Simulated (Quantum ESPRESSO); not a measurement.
Cs$_{2}$Li$_{2}$Cl$_{3}$F, space group P4mm (No. 99):

```
CELL_PARAMETERS angstrom
      4.86870     0.00000     0.00000
      0.00000     4.86870     0.00000
      0.00000     0.00000     9.13758
ATOMIC_POSITIONS crystal
  Cs 0.00000 0.50000 0.32234
  Cs 0.50000 0.00000 0.69985
  Li 0.50000 0.00000 0.07796
  Li 0.00000 0.50000 0.88704
  F  0.00000 0.50000 0.69008
  Cl 0.50000 0.00000 0.33498
  Cl 0.00000 0.00000 0.99388
  Cl 0.50000 0.50000 0.99388
```
The cell was made here from a computed Materials Project entry: one of 4 Cl replaced by F, cell and atoms relaxed (PBE without dispersion, pw.x of a modified build of Quantum ESPRESSO, symmetry kept). The parent is CsLiCl2 in P4/nmm; whether this form has been observed was not checked. The swapped cell is a model, not a known phase. Stability against distortions was not tested.

| site | Wyckoff letter | site symmetry |
|---|---|---|
| Cs1 | a | 4mm |
| Cs2 | b | 4mm |
| Li1 | b | 4mm |
| Li2 | a | 4mm |
| F | a | 4mm |
| Cl1 | b | 4mm |
| Cl2 | c | 2mm |

Cores are frozen. Against all-electron runs on small test molecules, this scheme's |Vzz| missed by +6 % on Li, −6 to +4 % (−29 % in KF) on F, −3 to −9 % on Cl. Cs had no test against all-electron runs. Spin–orbit coupling is left out, a limit on Cs.

### Question
Where does symmetry force the field gradient to vanish or to be axial, and what does the PAW reconstruction of the field gradient on a scalar-relativistic PBE ground state (Quantum ESPRESSO, JTH datasets) give?

### Answer
```json
[
 {"site": "Cs1", "by symmetry": "axial, η = 0 (an axis of order 3 or more)", "Vzz (a.u.)": "0.380", "η_Q": "0.00"},
 {"site": "Cs2", "by symmetry": "axial, η = 0 (an axis of order 3 or more)", "Vzz (a.u.)": "-0.151", "η_Q": "0.00"},
 {"site": "Li1", "by symmetry": "axial, η = 0 (an axis of order 3 or more)", "Vzz (a.u.)": "under 0.02", "η_Q": "–"},
 {"site": "Li2", "by symmetry": "axial, η = 0 (an axis of order 3 or more)", "Vzz (a.u.)": "-0.027", "η_Q": "0.00"},
 {"site": "F", "by symmetry": "axial, η = 0 (an axis of order 3 or more)", "Vzz (a.u.)": "0.044", "η_Q": "0.00"},
 {"site": "Cl1", "by symmetry": "axial, η = 0 (an axis of order 3 or more)", "Vzz (a.u.)": "0.177", "η_Q": "0.00"},
 {"site": "Cl2", "by symmetry": "η is free", "Vzz (a.u.)": "0.109", "η_Q": "0.40"}
]
```
